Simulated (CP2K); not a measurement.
Consider 5-borylpyrimidine at its PBE geometry (Å).

```xyz
12

B     2.1126    0.1031   -0.0531
C     0.5784    0.0268   -0.0129
C    -0.2295    1.1111    0.3913
N    -1.5692    1.0676    0.4323
C    -2.1155   -0.1026    0.0539
N    -1.4785   -1.2137   -0.3584
C    -0.1401   -1.1299   -0.3826
H     2.7505   -0.8465   -0.4080
H     2.6706    1.1125    0.2701
H     0.2321    2.0543    0.6980
H    -3.2069   -0.1581    0.0829
H     0.3956   -2.0247   -0.7135
```

Method: CP2K XAS_TDP, all-electron GAPW, PBEh(45%), aug-cc-pVDZ, TDA, GW2X-corrected core level, no relativity.

Where do the C K-edge lines lie, and how strong are they?

Leading lines: C2 286.08 eV, C3 286.94 eV and C5 287.28 eV. The leading line of an atom is its first one with 35 % of the strongest within 2.5 eV of its lowest line over the strength cut. Core ionisation energies at this level: C3 293.85, C5 294.16 and C2 291.95 eV.

The first six lines of each atom with a strength over 0.0015:

```
                              atom  energy (eV)  states  strength, one atom  above the computed threshold
          C2 (bonded to B and 2 C)       286.08       1              0.0210                              
                                         288.35       1              0.0312                              
                                         291.67       1              0.0024                              
                                         292.44       1              0.0046                           yes
                                         292.65       1              0.0059                           yes
                                         292.90       1              0.0087                           yes
C3 (bonded to C, N and H), 2 alike       286.94       1              0.0594                              
                                         291.93       1              0.0129                              
                                         292.84       1              0.0051                              
                                         293.61       1              0.0021                              
                                         294.24       1              0.0079                           yes
                                         294.27       1              0.0024                           yes
          C5 (bonded to 2 N and H)       287.28       1              0.0591                              
                                         291.93       1              0.0059                              
                                         292.23       1              0.0132                              
                                         293.14       1              0.0035                              
                                         294.35       1              0.0065                           yes
                                         294.99       1              0.0121                           yes
```

Lines are vertical, at one geometry, with no vibrational structure. GW2X ionisation energies and lines can be off by 1 to 2 eV either way, and a good line position may hide errors that cancel. These values hold no scalar relativity, about 0.1 eV for C 1s. Rydberg lines, and the discretised continuum above threshold, depend on the basis and the box.

Cost of the run (CP2K, core-level spectrum, PBEh(45%), all-electron, C4H5BN2, 12 atoms, basis aug-cc-pVDZ): 44 s of wall time on 2 threads of Arm Neoverse V1, shared host.

[Banner, clock and machine lines of the logs are left out without a mark of their own.]

[Logs are printed without paths, hosts, clocks, repeated set-up lines and the standing remarks that a program may print on its own settings, such as how far it seeks lower states.]

[Hosts, paths, dates, database ids (printed as entryN), source tags and the programs' standing remarks are cut or masked in the printed files.]
